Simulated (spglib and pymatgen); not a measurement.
Space group P-62m (No. 189); a = 5.473 Å, b = 5.473 Å, c = 5.070 Å, α = 90.00°, β = 90.00°, γ = 120.00°

```
atom  site  symmetry       x       y       z
----  ----  --------  ------  ------  ------
Li      1b      -62m  0.0000  0.0000  0.5000
Mg      3f       m2m  0.3286  0.3286  0.0000
Mg      2d      -6..  0.3333  0.6667  0.5000
```

In the conventional cell, repeated periodically, the Mg atom at (0.3286, 0.3286, 0.0000) of the first cell is removed; no atom relaxes.

### Question
What space group results, and how do the sites split?

### Answer
Orthorhombic, point group mm2 (order 4, from 12), Pearson symbol oS10. Geometry alone; nothing is said of energy. Sites in one of the equivalent settings:

Space group Amm2 (No. 38); a = 5.070 Å, b = 9.479 Å, c = 5.473 Å, α = β = γ = 90.00°

| atom | site | symmetry | x | y | z |
|---|---|---|---|---|---|
| Li | 2b | mm2 | 0.5000 | 0.5000 | 0.5000 |
| Mg | 4d | m.. | 0.0000 | 0.3357 | 0.3357 |
| Mg | 4e | m.. | 0.5000 | 0.1667 | 0.5000 |

The structure is the DFT-relaxed one (GGA, GGA+U or r2SCAN) of Materials Project entry mp-1094558. By spglib and pymatgen, symprec 0.01 Å.
